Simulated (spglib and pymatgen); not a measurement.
**LiYb(CuP)2 in P-3m1**

Space group P-3m1 (No. 164); a = b = 3.9834 Å, c = 6.6090 Å, α = β = 90.00°, γ = 120.00°

```
atom  site  symmetry       x       y       z
----  ----  --------  ------  ------  ------
Li      1b      -3m.  0.0000  0.0000  0.5000
Yb      1a      -3m.  0.0000  0.0000  0.0000
Cu      2d       3m.  0.3333  0.6667  0.3358
P       2d       3m.  0.6667  0.3333  0.2724
```

Generate every atomic position in the conventional cell.

6 atoms, in fractional coordinates:

```
atom       x       y       z
----  ------  ------  ------
Li    0.0000  0.0000  0.5000
Yb    0.0000  0.0000  0.0000
Cu    0.3333  0.6667  0.3358
Cu    0.6667  0.3333  0.6642
P     0.3333  0.6667  0.7276
P     0.6667  0.3333  0.2724
```

Structure: Materials Project mp-1024988, relaxed with DFT. Worked out with spglib and pymatgen to 0.01 Å.
